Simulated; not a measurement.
The molecule CoH, multiplicity 3 (the spin of the measured ground state). No spin–orbit coupling. Co is treated without relativity.

D_e counts from the fitted minimum to each atom's lowest state at the same level, without counterpoise.

Correlated levels freeze the inner cores; with def2 sets outer-core shells near the valence are correlated too.

Programs: an electronic-structure code with Gaussian orbitals.

```csv
level,bond energy D_e (eV)
SVWN5/def2-TZVPP,3.168
r2SCAN/def2-TZVPP,2.702
B3LYP/def2-TZVPP,2.670
BHLYP/def2-TZVPP,1.924
CAM-B3LYP/def2-TZVPP,2.684
wB97X-V/def2-TZVPP,2.720
wB97M-V/def2-TZVPP,2.641
CCSD/def2-TZVPP,[?]
CCSD(T)/def2-TZVPP,[?]
```

Q: Some entries are withheld; supply them.

A: 
- CCSD/def2-TZVPP, bond energy D_e (eV): 1.965
- CCSD(T)/def2-TZVPP, bond energy D_e (eV): 2.134
